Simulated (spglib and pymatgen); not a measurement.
Space group P-3m1 (No. 164); a = b = 4.176 Å, c = 7.120 Å, α = β = 90.00°, γ = 120.00°

| atom | site | symmetry | x | y | z |
|---|---|---|---|---|---|
| Eu | 1a | -3m. | 0.0000 | 0.0000 | 0.0000 |
| Al | 2d | 3m. | 0.6667 | 0.3333 | 0.3699 |
| Si | 2d | 3m. | 0.3333 | 0.6667 | 0.2691 |

In the conventional cell, repeated periodically, the Al atom at (0.6667, 0.3333, 0.3699) of the first cell is removed; no atom relaxes.

### Question
What space group results, and how do the sites split?

### Answer
Trigonal, point group 3m (order 6, from 12), Pearson symbol hP4. (No energy is implied.) Sites in one of the equivalent settings:

Space group P3m1 (No. 156); a = b = 4.1761 Å, c = 7.1204 Å, α = β = 90.00°, γ = 120.00°

```json
[
 {"atom": "Eu", "site": "1a", "symmetry": "3m.", "x": "0.0000", "y": "0.0000", "z": "0.0000"},
 {"atom": "Al", "site": "1b", "symmetry": "3m.", "x": "0.3333", "y": "0.6667", "z": "0.6301"},
 {"atom": "Si", "site": "1c", "symmetry": "3m.", "x": "0.6667", "y": "0.3333", "z": "0.7309"},
 {"atom": "Si", "site": "1b", "symmetry": "3m.", "x": "0.3333", "y": "0.6667", "z": "0.2691"}
]
```

The structure is the DFT-relaxed one (GGA, GGA+U or r2SCAN) of Materials Project entry mp-20595. (spglib and pymatgen; tolerance 0.01 Å.)
